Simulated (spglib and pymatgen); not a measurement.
This cell was written in a non-standard basis with a shifted origin.

```
CELL_PARAMETERS angstrom
      0.95498    -6.43295     9.85132
     -1.18819     0.49647     9.16328
     -7.93154     3.69066   -15.27639
ATOMIC_POSITIONS crystal
  Na 0.77409 0.29059 0.78946
  Na 0.12759 0.93569 0.97626
  Na 0.78039 0.28289 0.12906
  Na 0.78519 0.71069 0.12406
  Na 0.57499 0.92089 0.41386
  Na 0.22169 0.67379 0.53986
  Na 0.57949 0.31599 0.39766
  Na 0.80189 0.26279 0.31726
  P  0.33799 0.13909 0.06166
  P  0.33499 0.55929 0.06526
  P  0.64079 0.25349 0.87106
  P  0.23979 0.83209 0.45826
  P  0.23379 0.24329 0.45746
  P  0.61399 0.86749 0.92486
  P  0.78779 0.69369 0.59866
  P  0.93719 0.13469 0.65566
  Si 0.30789 0.18479 0.93486
  Si 0.47289 0.01979 0.59986
  Sr 0.21949 0.25299 0.73076
  Sr 0.77249 0.69999 0.78376
  Sr 0.22049 0.68179 0.73296
  Sr 0.19889 0.70339 0.21136
```

Question: Reduce this cell to its standard setting and name the space group.

Answer: Monoclinic, point group m, Pearson symbol mS44; the primitive cell holds 22 atoms. Sites, in one of the equivalent choices of origin:

Space group Cc (No. 9); a = 9.256 Å, b = 16.025 Å, c = 7.286 Å, α = γ = 90.00°, β = 90.54°

```csv
atom,site,symmetry,x,y,z
Na,4a,1,0.2909,0.2361,0.8889
Na,4a,1,0.2063,0.0711,0.1917
Na,4a,1,0.2902,0.5764,0.2222
Na,4a,1,0.0065,0.1449,0.7124
Sr,4a,1,0.2097,0.2608,0.3860
Sr,4a,1,0.4948,0.0265,0.8848
Si,4a,1,0.0049,0.3325,0.0005
P,4a,1,0.4993,0.1631,0.1844
P,4a,1,0.2057,0.4029,0.1038
P,4a,1,0.2945,0.0987,0.5920
P,4a,1,0.4971,0.6979,0.0972
```

Structure: Materials Project mp-1221153, relaxed with DFT. By spglib and pymatgen, symprec 0.01 Å.
